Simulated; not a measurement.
Worked example: self-consistent single point of a (110) slab of AlNi (cut from a parent of space group no. 221; 8 atoms in the cell).

Computed with PBE (plane waves, PAW).

```
AlNi
1.0
    2.87287     0.00000     0.00000
    0.00000     4.06285     0.00000
    0.00000     0.00000    16.06640
Al Ni
4 4
Direct
  0.50000   0.25000   0.31121
  0.50000   0.75000   0.43707
  0.50000   0.25000   0.56293
  0.50000   0.75000   0.68879
  0.00000   0.75000   0.31121
  0.00000   0.25000   0.43707
  0.00000   0.75000   0.56293
  0.00000   0.25000   0.68879
```

Reference input (self-consistent single point, DFT, PBE, plane waves, default PAW files): basis.ecutwfc = 420 eV; kpoints.mp_grid.grid = 8 6 1; hamiltonian.xc = pbe; hamiltonian.pseudopotentials = {kind: paw} (the program's default PAW files); scf.occupations.method = methfessel_paxton; scf.occupations.width = 0.2 eV; efield.axis = 3; efield.dipole_correction = true. This run's input differs from it in these lines:

Input for the program:
```diff
@@ -19,3 +19,3 @@
   mp_grid:
-    grid: [8, 6, 1]
+    grid: [9, 7, 1]
 hamiltonian:
```

Output (repeated stretches shortened):

```
SCF iter   1: F=—  HF=-25511.740476 eV  |F-HF|=—  |Δ(HF+E_count)|=         —  Δρ=4.19e-3  dr2=1.12e-1  ethr=1.77e-3  p=0.000 e·Å  D=4.20e-6 V/Å  ΔV_dip=-0.00 eV  dr2_dipole=3.04e-7  V_vac-E_F(+/−)=4.71/4.71 eV  ⟨swp⟩=9.4  Hψ=4771  notcnv=0
all-band conjugate gradients solve this SCF's bands
efield: sawtooth ramp at fractional position 0.9500 (placed from the atoms, in the widest stretch of the axis that holds none …
   [... lines left out ...]
WARN: efield: at this solve's end the planar-averaged density reaches 5.40e-4 e/Å³ inside the ramp window [0.8878, 0.1122] (bound 1e-5 e/Å³) …
SCF 1 converged in 8 iterations: F = -25511.739165 eV  dr2 = 7.46e-8
Stability not checked (fill_not_monotonic)
Free energy (F): -25511.739165 eV
Internal energy: -25511.744974 eV  (E = F + TS)
E sigma→0 (E₀):  -25511.740617 eV
Entropy (-TS):   0.005808 eV (0.726 meV/atom)
Fermi energy:    4.835824 eV
Dipole field:    D = 0.000001 V/Å  (p = 0.000001 e·Å, saw-weighted, corrected)
Work function:   Φ+ = withheld (plateau slope 4.3e-2 eV/Å)   Φ− = withheld (plateau slope 3.5e-2 eV/Å)
Levels:          The Fermi level and band energies are counted from a zero that moves with the ramp; work functions are not
   [... lines left out ...]
  atom   2  Al     0.00000000     0.00000000    -0.42639778
  atom   3  Al     0.00000000     0.00000000     0.42580401
  atom   4  Al     0.00000000     0.00000000     0.68747359
  atom   5  Ni     0.00000000     0.00000000     0.48848952
  atom   6  Ni     0.00000000     0.00000000     0.32365908
  atom   7  Ni     0.00000000     0.00000000    -0.32406311
  atom   8  Ni     0.00000000     0.00000000    -0.48803927
```

The run converged in 8 iterations. Against the reference run the free energy hardly moves (within 1 meV/atom) and the largest force goes from 0.648 to 0.687 eV/Å.

The starting cell comes from a database of computed structures (which also holds hypothetical and non-ambient phases and stackings), without a prior relaxation at this level. The slab is cut from that crystal, and its faces are unrelaxed. Its lattice was rescaled in the plane by a random factor within 2.5 % of one. Spin polarisation is off.
